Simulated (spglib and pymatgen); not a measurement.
Space group I4/mmm (No. 139); a = 4.016 Å, b = 4.016 Å, c = 10.851 Å, α = 90.00°, β = 90.00°, γ = 90.00°

| atom | site | symmetry | x | y | z |
|---|---|---|---|---|---|
| Lu | 2a | 4/mmm | 0.0000 | 0.0000 | 0.0000 |
| Mn | 4d | -4m2 | 0.0000 | 0.5000 | 0.2500 |
| Ge | 4e | 4mm | 0.0000 | 0.0000 | 0.3876 |

Task: What layers does a cut along (100) meet, and what is the surface unit cell?

Result: Surface mesh 4.016 Å × 10.851 Å, angle 90.0°, area 43.58 Å². The stacking repeats (up to a lateral shift) every 2.008 Å. Layers (atoms within 0.1 Å grouped), per mesh:

```json
[
 {"layer": "1", "height (Å)": "0.00", "atoms": "Ge2 Lu Mn2", "gap to next (Å)": "2.01"}
]
```

The structure is the DFT-relaxed one (GGA, GGA+U or r2SCAN) of Materials Project entry mp-13405. By spglib and pymatgen, symprec 0.01 Å.
